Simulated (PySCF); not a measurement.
Delta-SCF ions had no search for a lower state. 

Z-matrix (Å, degrees):
```
Na
H 1 1.8918
```
Charge 0, spin multiplicity 1.

Estimate the HOMO–LUMO gap, dipole moment, vertical ionisation energy (Delta-SCF), total energy and LUMO that TPSSh-D3(BJ)/def2-TZVP // PBE0-D3(BJ)/def2-TZVP (PySCF) returns for this input.


The HOMO–LUMO gap is 3.13 eV. The dipole moment is 6.27 D and the vertical ionisation energy (Delta-SCF) is 7.38 eV. The total energy comes out as -162.8565 Ha. The LUMO is -1.49 eV.
